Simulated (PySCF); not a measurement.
Gas-phase reaction: 2 AlO + NO + 3 H2O ⇌ 2 Al(OH)3 + N

Method: PySCF energies plus ideal-gas RRHO corrections (1 bar). † marks an energy on the PBE0/def2-TZVP geometry and frequencies; other levels use their own. 6-31G* has spherical d functions here. Open shells (unrestricted): AlO (multiplicity 2), NO (multiplicity 2, electronic degeneracy 4), N (multiplicity 4); the rest are closed-shell singlets. Spin-orbit splitting is ignored; it lowers the true energy and changes the entropy of NO. B3LYP is the form with VWN-RPA correlation. Al(OH)3: computed as isolated molecules; such fragments, hydroxides, amides, oligomers or adducts are transient or little studied in the gas. The harmonic model lacks anharmonicity and excited electronic states, which grow with temperature; levels with a mode under 35 cm⁻¹ are left out.

| level | ΔE electronic, kJ | ΔH°(298 K), kJ | ΔS°(298 K), J/K | ΔG°(1400 K), kJ |
|---|---|---|---|---|
| B3LYP/6-31G* | -934 | -923 | -452 | -336 |
| PBE/def2-SVP | -877 | -866 | -447 | -289 |
| PBE/def2-TZVP† | -864 | -853 | -452 | -266 |
| PBE0/def2-SVP† | -1000 | -988 | -452 | -401 |
| PBE0/def2-TZVP | -988 | -977 | -452 | -390 |
| r2SCAN/def2-TZVP† | -1017 | -1006 | -452 | -419 |
| LDA/def2-TZVP† | -963 | -951 | -452 | -364 |
ΔH° is lowest at r2SCAN/def2-TZVP† and highest at PBE/def2-TZVP†. No reference value is set beside these.
